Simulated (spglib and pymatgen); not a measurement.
```
CELL_PARAMETERS angstrom
      5.45594     0.00000     0.00000
      0.00000     5.80366     0.00000
     -5.40878     0.00000     7.78131
ATOMIC_POSITIONS crystal
  Li 0.50000 0.50000 0.00000
  Li 0.50000 0.00000 0.50000
  Nd 0.73224 0.07067 0.24877
  Nd 0.26776 0.92933 0.75123
  Nd 0.26776 0.57067 0.25123
  Nd 0.73224 0.42933 0.74877
  Ru 0.00000 0.50000 0.50000
  Ru 0.00000 0.00000 0.00000
  O  0.65682 0.31399 0.45160
  O  0.34318 0.68601 0.54840
  O  0.34318 0.81399 0.04840
  O  0.65682 0.18601 0.95160
  O  0.85495 0.46893 0.25633
  O  0.14505 0.53107 0.74367
  O  0.14505 0.96893 0.24367
  O  0.85495 0.03107 0.75633
  O  0.76512 0.78820 0.44683
  O  0.23488 0.21180 0.55317
  O  0.23488 0.28820 0.05317
  O  0.76512 0.71180 0.94683
```

Question: Give it as an XYZ file.

Answer: 
```xyz
20
Lattice="5.4559 0.0000 0.0000 0.0000 5.8037 0.0000 -5.4088 0.0000 7.7813" Properties=species:S:1:pos:R:3 pbc="T T T"
Li     2.7280     2.9018     0.0000
Li     0.0236     0.0000     3.8907
Nd     2.6495     0.4101     1.9358
Nd    -2.6024     5.3935     5.8456
Nd     0.1020     3.3120     1.9549
Nd    -0.0549     2.4917     5.8264
Ru    -2.7044     2.9018     3.8907
Ru     0.0000     0.0000     0.0000
O      1.1410     1.8223     3.5140
O     -1.0938     3.9814     4.2673
O      1.6106     4.7241     0.3766
O     -1.5634     1.0795     7.4047
O      3.2781     2.7215     1.9946
O     -3.2310     3.0821     5.7867
O     -0.5266     5.6233     1.8961
O      0.5737     0.1803     5.8852
O      1.7576     4.5744     3.4769
O     -1.7105     1.2292     4.3044
O      0.9939     1.6726     0.4137
O     -0.9467     4.1310     7.3676
```

Structure: Materials Project mp-1211080, relaxed with DFT. (spglib and pymatgen; tolerance 0.01 Å.)
